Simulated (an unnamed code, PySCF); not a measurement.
Gas-phase reaction (SMILES): COB(OC)N(C)C [N-dimethoxyboranyl-N-methylmethanamine] + Cl (HCl) -> COB(Cl)OC + CNC [N-methylmethanamine]; hydrogen chloride cleaves one B-N bond, a model of a ligand-exchange step.

Each molecule is optimised on its own at B3LYP-D3(BJ)/def2-TZVP (unnamed code), one conformer each, not searched for the lowest. Correlated levels leave the core frozen unless marked. No spin-orbit coupling. Non-relativistic. CBS marks a two-point X^-3 extrapolation of the correlation energy; Hartree-Fock from the larger set. [CCSD(T)-MP2]/basis is that difference in the basis named. Thermal terms are rigid-rotor harmonic-oscillator values from B3LYP-D3(BJ) frequencies (unnamed code or PySCF) at 298.15 K and 1 atm. 1 Eh = 627.5095 kcal/mol.

```json
[
 {"species": "COB(OC)N(C)C", "E, RI-MP2/CBS(cc-pV(T+d)Z,cc-pV(Q+d)Z)+[CCSD(T)-MP2]/cc-pV(T+d)Z (unnamed code) (Eh)": "-389.37510", "E, wB97X-V/def2-TZVPD (unnamed code) (Eh)": "-389.84154", "H - E (Eh)": "0.18473"},
 {"species": "Cl (HCl)", "E, RI-MP2/CBS(cc-pV(T+d)Z,cc-pV(Q+d)Z)+[CCSD(T)-MP2]/cc-pV(T+d)Z (unnamed code) (Eh)": "-460.37804", "E, wB97X-V/def2-TZVPD (unnamed code) (Eh)": "-460.74931", "H - E (Eh)": "0.01000"},
 {"species": "COB(Cl)OC", "E, RI-MP2/CBS(cc-pV(T+d)Z,cc-pV(Q+d)Z)+[CCSD(T)-MP2]/cc-pV(T+d)Z (unnamed code) (Eh)": "-714.75349", "E, wB97X-V/def2-TZVPD (unnamed code) (Eh)": "-715.42098", "H - E (Eh)": "0.09987"},
 {"species": "CNC", "E, RI-MP2/CBS(cc-pV(T+d)Z,cc-pV(Q+d)Z)+[CCSD(T)-MP2]/cc-pV(T+d)Z (unnamed code) (Eh)": "-135.00022", "E, wB97X-V/def2-TZVPD (unnamed code) (Eh)": "-135.17194", "H - E (Eh)": "0.09743"}
]
```

Work out ΔE and ΔH at 298.15 K at the first level, then ΔH at the second.


1. ΔE = [(-714.75349) + (-135.00022)] - [(-389.37510) + (-460.37804)] = -0.00057 Eh = -0.4 kcal/mol at RI-MP2/CBS(cc-pV(T+d)Z,cc-pV(Q+d)Z)+[CCSD(T)-MP2]/cc-pV(T+d)Z.
2. The terms H - E add up to 0.00257 Eh, so ΔH = (-0.00057 + (0.00257))×627.5095 = 1.3 kcal/mol.
3. At wB97X-V/def2-TZVPD the same steps give ΔE = -1.3 and ΔH = 0.3 kcal/mol, a shift of -1.0 from the first level.
4. These values are not checked against measurement here, since the tables used lack a sound gas-phase enthalpy of formation for at least one species.
